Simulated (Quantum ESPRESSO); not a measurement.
## Input and output of a self-consistent single point for ZrNbB4 (P1, 6 atoms in the cell) (Quantum ESPRESSO)

Method: PBEsol, GBRV 1.5 ultrasoft (PBESOL) pseudopotentials (plane waves; Quantum ESPRESSO).

Input as run:

```fortran
&control
 calculation = 'scf'
 prefix = 'ZrNbB4'
 outdir = './tmp'
 pseudo_dir = './'
 tprnfor = .true.
 tstress = .true.
/
&system
 ibrav = 0
 nat = 6
 ntyp = 3
 ecutwfc = 40
 ecutrho = 320
 occupations = 'smearing'
 smearing = 'fermi-dirac'
 degauss = 0.0073499
/
&electrons
 conv_thr = 1.0d-10
/
ATOMIC_SPECIES
Zr    91.2240  zr_pbesol_v1.uspp.F.UPF
Nb    92.9064  nb_pbesol_v1.uspp.F.UPF
B     10.8100  b_pbesol_v1.4.uspp.F.UPF
ATOMIC_POSITIONS alat
Zr    0.011684000    0.010974275    1.107325974
Nb    0.004416000    0.000834849   -0.001088223
B     0.001529000    0.577017187    1.651711643
B     0.491789000    0.289255974    0.537154252
B     0.497137500    0.275646383    1.655048713
B    -0.006555500    0.578322288    0.534843972
K_POINTS automatic
8 8 3  1 1 1
CELL_PARAMETERS angstrom
   3.138440000     0.000000000     0.000000000
  -1.569220000     2.717969000     0.000000000
   0.000000000     0.000000000     6.885730000
```

Output, abridged:

```
     G-vector sticks info
     --------------------
     sticks:   dense  smooth     PW     G-vecs:    dense   smooth      PW
     Sum         769     379    121                38295    13559    2587

     bravais-lattice index     =            0
     lattice parameter (alat)  =       5.9308  a.u.
     unit-cell volume          =     396.3738 (a.u.)^3
     number of atoms/cell      =            6
     number of atomic types    =            3
     number of electrons       =        37.00
     number of Kohn-Sham states=           23
     kinetic-energy cutoff     =      40.0000  Ry
     charge density cutoff     =     320.0000  Ry
     scf convergence threshold =      1.0E-10
     mixing beta               =       0.7000
     number of iterations used =            8  plain     mixing
     Exchange-correlation= SLA  PW   PSX  PSC
                           (   1   4  10   8   0   0   0)

     crystal axes: (cart. coord. in units of alat)
               a(1) = (   1.000000   0.000000   0.000000 )
               a(2) = (  -0.500000   0.866025   0.000000 )
               a(3) = (   0.000000   0.000000   2.193998 )

     reciprocal axes: (cart. coord. in units 2 pi/alat)
               b(1) = (  1.000000  0.577350 -0.000000 )
               b(2) = (  0.000000  1.154700  0.000000 )
               b(3) = (  0.000000 -0.000000  0.455789 )

     ./zr_pbesol_v1.uspp.F.UPF
     Pseudo is Ultrasoft + core correction, Zval = 12.0
     Using radial grid of  887 points,  6 beta functions with:
     Q(r) pseudized with  6 coefficients,  rinner =    1.200   1.200   1.200
                                                       1.200   1.200

     ./nb_pbesol_v1.uspp.F.UPF
     Pseudo is Ultrasoft + core correction, Zval = 13.0
     Using radial grid of  887 points,  6 beta functions with:
     Q(r) pseudized with  6 coefficients,  rinner =    1.000   1.000   1.000
                                                       1.000   1.000

     ./b_pbesol_v1.4.uspp.F.UPF
     Pseudo is Ultrasoft + core correction, Zval =  3.0
     Using radial grid of  781 points,  4 beta functions with:
     Q(r) pseudized with  8 coefficients,  rinner =    1.100   1.100   1.100

     atomic species   valence    mass     pseudopotential
     Zr               12.00    91.22400     Zr( 1.00)
     Nb               13.00    92.90640     Nb( 1.00)
     B                 3.00    10.81000     B ( 1.00)

     No symmetry found

   Cartesian axes

     site n.     atom                  positions (alat units)
         1        Zr     tau(   1) = (   0.0116840   0.0109743   1.1073260  )
         2        Nb     tau(   2) = (   0.0044160   0.0008348  -0.0010882  )
         3        B      tau(   3) = (   0.0015290   0.5770172   1.6517116  )
         4        B      tau(   4) = (   0.4917890   0.2892560   0.5371543  )
         5        B      tau(   5) = (   0.4971375   0.2756464   1.6550487  )
         6        B      tau(   6) = (  -0.0065555   0.5783223   0.5348440  )

     number of k points=   288  Fermi-Dirac smearing, width (Ry)=  0.0073

     Number of k-points >= 100: set verbosity='high' to print them.

     Dense  grid:    38295 G-vectors     FFT dimensions: (  36,  36,  75)

     Smooth grid:    13559 G-vectors     FFT dimensions: (  24,  24,  54)

     Initial potential from superposition of free atoms

     starting charge      36.9944, renormalised to      37.0000

     negative rho (up, down):  5.914E-02 0.000E+00

     Self-consistent Calculation

     iteration #  1     ecut=    40.00 Ry     beta= 0.70
     Davidson diagonalization with overlap
     ethr =  1.00E-02,  avg # of iterations =  2.0

     negative rho (up, down):  6.015E-02 0.000E+00

     total energy              =    -241.87467762 Ry
     estimated scf accuracy    <       1.69698760 Ry

     iteration #  2     ecut=    40.00 Ry     beta= 0.70
     Davidson diagonalization with overlap
     ethr =  4.59E-03,  avg # of iterations =  5.3

     negative rho (up, down):  6.052E-02 0.000E+00

     total energy              =    -239.26448668 Ry
     estimated scf accuracy    <      30.43635033 Ry

     iteration #  3     ecut=    40.00 Ry     beta= 0.70
     Davidson diagonalization with overlap
     ethr =  4.59E-03,  avg # of iterations =  5.3

     negative rho (up, down):  6.054E-02 0.000E+00

     total energy              =    -242.72697474 Ry
     estimated scf accuracy    <       1.79423101 Ry

   [... 9 blocks of this kind left out ...]

     iteration # 13     ecut=    40.00 Ry     beta= 0.70
     Davidson diagonalization with overlap
     ethr =  1.15E-12,  avg # of iterations =  5.0

     negative rho (up, down):  6.146E-02 0.000E+00

     total energy              =    -242.89674243 Ry
     estimated scf accuracy    <          2.2E-10 Ry

     iteration # 14     ecut=    40.00 Ry     beta= 0.70
     Davidson diagonalization with overlap
     ethr =  5.83E-13,  avg # of iterations =  2.4

     negative rho (up, down):  6.146E-02 0.000E+00

     End of self-consistent calculation

     Number of k-points >= 100: set verbosity='high' to print the bands.

     the Fermi energy is    17.0829 ev

!    total energy              =    -242.89674243 Ry
     estimated scf accuracy    <          1.2E-11 Ry
     smearing contrib. (-TS)   =      -0.00318495 Ry
     internal energy E=F+TS    =    -242.89355747 Ry

     The total energy is F=E-TS. E is the sum of the following terms:
     one-electron contribution =     -14.13913215 Ry
     hartree contribution      =      28.82007807 Ry
     xc contribution           =     -48.14702368 Ry
     ewald contribution        =    -209.42747971 Ry

     convergence has been achieved in  14 iterations

     negative rho (up, down):  6.146E-02 0.000E+00

     Forces acting on atoms (cartesian axes, Ry/au):

     atom    1 type  1   force =    -0.02633735   -0.02412679   -0.02399005
     atom    2 type  2   force =    -0.01172425   -0.00456815    0.00097159
     atom    3 type  3   force =     0.00145824   -0.00819891    0.01896861
     atom    4 type  3   force =     0.01417854    0.00509377   -0.00696238
     atom    5 type  3   force =     0.01363927    0.02953048    0.01456879
     atom    6 type  3   force =     0.00878555    0.00226960   -0.00355656

     Total force =     0.063879     Total SCF correction =     0.000011

     negative rho (up, down):  6.146E-02 0.000E+00
          total   stress  (Ry/bohr**3)                   (kbar)     P=      -58.66
  -0.00035406   0.00000911   0.00001513          -52.08        1.34        2.23
   0.00000911  -0.00035756   0.00002135            1.34      -52.60        3.14
   0.00001513   0.00002135  -0.00048474            2.23        3.14      -71.31

   JOB DONE.
```

The run converged in 14 iterations.

The starting cell comes from a database of computed structures (which also holds hypothetical and non-ambient phases and stackings), without a prior relaxation at this level. Its atoms were displaced at random from the sites of space group no. 191. Spin polarisation is off. With a pressure of about -6 GPa the cell is away from its equilibrium volume at this level. Forces in this geometry exceed 1 eV/Å.

Cost on one core of a shared machine: roughly 5 min.
